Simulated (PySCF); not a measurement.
Gas-phase reaction: 2 TaCl4NH2 + Cl2 = 2 TaCl5 + 4 H + 2 N

Computed with PySCF and rigid-rotor harmonic-oscillator thermochemistry at 1 bar. † marks an energy on the PBE0/def2-TZVP geometry and frequencies; other levels use their own. MP2 and CCSD(T) freeze the core. Open shells (unrestricted): H (multiplicity 2), N (multiplicity 4); the rest are closed-shell singlets. B3LYP is the form with VWN-RPA correlation. Ta: scalar-relativistic def2 core potential, no spin-orbit coupling. TaCl4NH2: computed as isolated molecules; such fragments, hydroxides, amides, oligomers or adducts are transient or little studied in the gas. MP2 isn't extrapolated to the basis-set limit. CCSD(T) isn't extrapolated to the basis-set limit.

| level | ΔH°(298 K), kJ |
|---|---|
| B3LYP/def2-TZVP† | 1698 |
| CCSD(T)/def2-SVP† | … |
| M06-2X/def2-TZVP† | … |
| MP2/def2-SVP† | 1490 |
| PBE/def2-TZVP† | 1727 |
| PBE0/def2-QZVP† | … |
| PBE0/def2-TZVP | … |
| r2SCAN/def2-TZVP† | 1644 |
| LDA/def2-TZVP† | 1989 |
| ωB97X-V/def2-TZVP† | 1700 |

Problem. Fill in the missing entries.

Solution. 
- CCSD(T)/def2-SVP†, ΔH°(298 K), kJ: 1507
- M06-2X/def2-TZVP†, ΔH°(298 K), kJ: 1692
- PBE0/def2-QZVP†, ΔH°(298 K), kJ: 1678
- PBE0/def2-TZVP, ΔH°(298 K), kJ: 1665
